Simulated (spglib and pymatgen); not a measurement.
This cell was written in a non-standard basis with a shifted origin.

```xyz
4
Lattice="2.1507 1.2417 6.9105 -2.1507 -3.7251 0.0000 2.1507 -3.7251 0.0000" Properties=species:S:1:pos:R:3 pbc="T T T"
Ce     1.5624    -4.4027     6.4205
Na    -0.5883    -3.1610     2.9653
Se     1.5624    -1.9193     4.7769
Se     1.5624    -4.4028     1.1536
```

Find the space group, the conventional cell and the occupied Wyckoff positions.

Trigonal, point group -3m, Pearson symbol hR4; the primitive cell holds 4 atoms. Sites, in one of the equivalent choices of origin:

Space group R-3m, hexagonal axes (No. 166); a = 4.301 Å, b = 4.301 Å, c = 20.731 Å, α = 90.00°, β = 90.00°, γ = 120.00°

| atom | site | symmetry | x | y | z |
|---|---|---|---|---|---|
| Na | 3b | -3m | 0.0000 | 0.0000 | 0.5000 |
| Ce | 3a | -3m | 0.0000 | 0.0000 | 0.0000 |
| Se | 6c | 3m | 0.0000 | 0.0000 | 0.2541 |

The structure is the DFT-relaxed one (GGA, GGA+U or r2SCAN) of Materials Project entry mp-999491. Analysis: spglib and pymatgen, 0.01 Å.
